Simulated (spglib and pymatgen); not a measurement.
FeGe: one structure

The cell below is in an arbitrary setting: basis, origin, orientation and order of atoms are not standard.

```cif
data_Fe4Ge4
_chemical_formula_sum 'Fe4 Ge4'
_space_group_name_H-M_alt 'P 1'
_space_group_IT_number 1
_cell_length_a 6.15193
_cell_length_b 6.15193
_cell_length_c 4.89500
_cell_angle_alpha 103.363
_cell_angle_beta 76.637
_cell_angle_gamma 142.388
loop_
_space_group_symop_operation_xyz
  'x, y, z'
loop_
_atom_site_label
_atom_site_type_symbol
_atom_site_fract_x
_atom_site_fract_y
_atom_site_fract_z
_atom_site_occupancy
Fe1 Fe 0.42964 0.28960 0.29567 1
Fe2 Fe 0.84144 0.87780 0.56703 1
Fe3 Fe 0.63554 0.08370 0.43135 1
Fe4 Fe 0.63554 0.08370 0.93135 1
Ge1 Ge 0.44783 0.27141 0.78030 1
Ge2 Ge 0.20428 0.51496 0.63874 1
Ge3 Ge 0.82325 0.89599 0.08240 1
Ge4 Ge 0.06680 0.65244 0.22396 1
```

**Question.** Determine the space group and list the independent atoms.

**Answer.** Monoclinic, point group 2/m, Pearson symbol mS16; the primitive cell holds 8 atoms. Sites, in one of the equivalent choices of origin:

Space group C2/m (No. 12); a = 11.6470 Å, b = 3.9663 Å, c = 4.8950 Å, α = γ = 90.00°, β = 104.13°

```
atom  site  symmetry       x       y       z
----  ----  --------  ------  ------  ------
Fe      2a       2/m  0.0000  0.0000  0.0000
Fe      2c       2/m  0.5000  0.5000  0.5000
Fe      4i         m  0.2059  0.0000  0.3643
Ge      4i         m  0.3123  0.5000  0.1511
Ge      4i         m  0.0687  0.5000  0.2926
```

Coordinates from mp-22510 of the Materials Project (computed, not measured). By spglib and pymatgen, symprec 0.01 Å.
